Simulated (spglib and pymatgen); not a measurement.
# RbMgCl₃: one structure

RbMgCl3: hexagonal, a = 7.0954 Å, b = 7.0954 Å, c = 11.8695 Å, α = 90.00°, β = 90.00°, γ = 120.00°.

Problem. Give the spacings of the planes (-1 2 3) and (122) and the angle between them.

Solution. d(-1 2 3) = 2.641 Å, d(122) = 2.163 Å, angle between normals 45.8°; both lie in the zone [-2 5 -4].

Problem. Give the spacings of the planes (-2 -1 3) and (012) and the angle between them.

Solution. d(-2 -1 3) = 2.003 Å, d(012) = 4.269 Å, angle between normals 95.1°; both lie in the zone [-5 4 -2].

Problem. Give the spacings of the planes (0 -1 1) and (-1 0 1) and the angle between them.

Solution. d(0 -1 1) = 5.457 Å, d(-1 0 1) = 5.457 Å, angle between normals 52.7°; both lie in the zone [-1 -1 -1].

Structure: Materials Project mp-27208, relaxed with DFT. Worked out with spglib and pymatgen to 0.01 Å.
